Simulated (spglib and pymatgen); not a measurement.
```cif
data_AsBaPd
_chemical_formula_sum 'Ba1 As1 Pd1'
_space_group_name_H-M_alt 'P-6m2'
_space_group_IT_number 187
_space_group_name_Hall 'P -6 2'
_cell_length_a 4.36912
_cell_length_b 4.36912
_cell_length_c 4.79357
_cell_angle_alpha 90.000
_cell_angle_beta 90.000
_cell_angle_gamma 120.000
loop_
_atom_site_label
_atom_site_type_symbol
_atom_site_symmetry_multiplicity
_atom_site_Wyckoff_symbol
_atom_site_fract_x
_atom_site_fract_y
_atom_site_fract_z
_atom_site_occupancy
Ba1 Ba 1 a 0.00000 0.00000 0.00000 1
As1 As 1 f 0.66667 0.33333 0.50000 1
Pd1 Pd 1 d 0.33333 0.66667 0.50000 1
```

Question: Decompose the zone-centre vibrations into irreducible representations and say which are IR or Raman active.

Answer: Point group -6m2, 3 atoms in the primitive cell, 9 modes. Γ = 3E' + 3A2''. Acoustic: E' + A2''. IR active: 2E' + 2A2''. Raman active: 2E'. Silent: none. (Labels as in phonopy's character tables, standard setting.)

Coordinates from mp-9744 of the Materials Project (computed, not measured). Worked out with spglib and pymatgen to 0.01 Å.
